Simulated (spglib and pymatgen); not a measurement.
```
CELL_PARAMETERS angstrom
      3.02551     1.74678    12.00801
     -3.02551     1.74678    12.00801
      0.00000    -3.49356    12.00801
ATOMIC_POSITIONS crystal
  Tb 0.86905 0.86905 0.86905
  Tb 0.13095 0.13095 0.13095
  Tb 0.60012 0.60012 0.60012
  Tb 0.39988 0.39988 0.39988
  Hf 0.00000 0.00000 0.00000
  Al 0.50000 0.00000 0.50000
  Al 0.50000 0.50000 0.00000
  Al 0.00000 0.50000 0.50000
  Al 0.87157 0.36408 0.36408
  Al 0.12843 0.63592 0.63592
  Al 0.36408 0.87157 0.36408
  Al 0.63592 0.12843 0.63592
  Al 0.36408 0.36408 0.87157
  Al 0.63592 0.63592 0.12843
  Al 0.57455 0.11638 0.11638
  Al 0.42545 0.88362 0.88362
  Al 0.11638 0.57455 0.11638
  Al 0.88362 0.42545 0.88362
  Al 0.11638 0.11637 0.57455
  Al 0.88362 0.88362 0.42545
```

**Question.** Compute the reciprocal basis b1, b2, b3 (a_i·b_j = 2π δ_ij).

**Answer.** rows in 1/Å:
```
 1.0384   0.5995   0.1744
-1.0384   0.5995   0.1744
 0.0000  -1.1990   0.1744
```

Zone volume 0.6514 Å⁻³.

**Question.** Reduce the Γ-centred 6×6×6 Monkhorst–Pack mesh by symmetry and time reversal: how many points are left?

**Answer.** 32 of 216.

**Question.** Give a standard band path and its points in this reciprocal basis.

**Answer.** This is not unique; one that fits is the path of Hinuma et al. (seekpath, lattice type hR1): Γ–T, T–H_2, H_0–L, L–Γ, Γ–S_0, S_2–F, F–Γ.

```tsv
point	k1	k2	k3
Γ	0.0000	0.0000	0.0000
T	0.5000	0.5000	0.5000
H_2	0.8192	0.1808	0.5000
H_0	0.5000	-0.1808	0.1808
L	0.5000	0.0000	0.0000
S_0	0.3404	-0.3404	0.0000
S_2	0.6596	0.0000	0.3404
F	0.5000	0.0000	0.5000
```

Structure: Materials Project mp-1105883, relaxed with DFT. Worked out with spglib and pymatgen to 0.01 Å.
